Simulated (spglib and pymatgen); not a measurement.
Rb$_{2}$Co$_{3}$S$_{4}$ in Ibam

```cif
data_Co12Rb8S16
_chemical_formula_sum 'Rb8 Co12 S16'
_space_group_name_H-M_alt 'Ibam'
_space_group_IT_number 72
_space_group_name_Hall '-I 2 2c'
_cell_length_a 5.37913
_cell_length_b 10.79188
_cell_length_c 12.92729
_cell_angle_alpha 90.000
_cell_angle_beta 90.000
_cell_angle_gamma 90.000
loop_
_atom_site_label
_atom_site_type_symbol
_atom_site_symmetry_multiplicity
_atom_site_Wyckoff_symbol
_atom_site_fract_x
_atom_site_fract_y
_atom_site_fract_z
_atom_site_occupancy
Rb1 Rb 8 j 0.25861 0.37628 0.00000 1
Co1 Co 4 b 0.00000 0.50000 0.25000 1
Co2 Co 8 g 0.00000 0.25316 0.25000 1
S1 S 16 k 0.24997 0.12539 0.16477 1
```

How many optical modes are there at Γ, of which symmetry, and which show in IR and Raman spectra?

Point group mmm, 18 atoms in the primitive cell, 54 modes. Γ = 6Ag + 8B1g + 6B2g + 7B3g + 5Au + 7B1u + 7B2u + 8B3u. Acoustic: B1u + B2u + B3u. IR active: 6B1u + 6B2u + 7B3u. Raman active: 6Ag + 8B1g + 6B2g + 7B3g. Silent: 5Au. (Labels as in phonopy's character tables, standard setting.)

Structure: Materials Project mp-1179796, relaxed with DFT. Analysis: spglib and pymatgen, 0.01 Å.
